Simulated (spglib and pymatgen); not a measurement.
Input:

```yaml
crystal:
  lattice:
    - [0.00000, 6.47330, 6.47330]
    - [6.47330, 0.00000, 6.47330]
    - [6.47330, 6.47330, 0.00000]
  atoms:
    - { symbol: Na, position: [0.12500, 0.62500, 0.12500] }
    - { symbol: Na, position: [0.12500, 0.12500, 0.12500] }
    - { symbol: Na, position: [0.62500, 0.12500, 0.12500] }
    - { symbol: Na, position: [0.12500, 0.12500, 0.62500] }
    - { symbol: Pr, position: [0.62500, 0.12500, 0.62500] }
    - { symbol: Pr, position: [0.62500, 0.62500, 0.62500] }
    - { symbol: Pr, position: [0.12500, 0.62500, 0.62500] }
    - { symbol: Pr, position: [0.62500, 0.62500, 0.12500] }
    - { symbol: Te, position: [0.37727, 0.86819, 0.37727] }
    - { symbol: Te, position: [0.87273, 0.87273, 0.87273] }
    - { symbol: Te, position: [0.86819, 0.37727, 0.37727] }
    - { symbol: Te, position: [0.87273, 0.87273, 0.38181] }
    - { symbol: Te, position: [0.37727, 0.37727, 0.86819] }
    - { symbol: Te, position: [0.38181, 0.87273, 0.87273] }
    - { symbol: Te, position: [0.37727, 0.37727, 0.37727] }
    - { symbol: Te, position: [0.87273, 0.38181, 0.87273] }
```

Question: Find the space group, the conventional cell and the occupied Wyckoff positions.

Answer: Cubic, point group m-3m, Pearson symbol cF64; the primitive cell holds 16 atoms. Sites, in one of the equivalent choices of origin:

Space group Fd-3m, origin choice 1 (No. 227); a = b = c = 12.947 Å, α = β = γ = 90.00°

```csv
atom,site,symmetry,x,y,z
Na,16d,.-3m,0.6250,0.6250,0.6250
Pr,16c,.-3m,0.1250,0.1250,0.1250
Te,32e,.3m,0.3727,0.3727,0.3727
```

Coordinates from mp-11151 of the Materials Project (computed, not measured). Worked out with spglib and pymatgen to 0.01 Å.
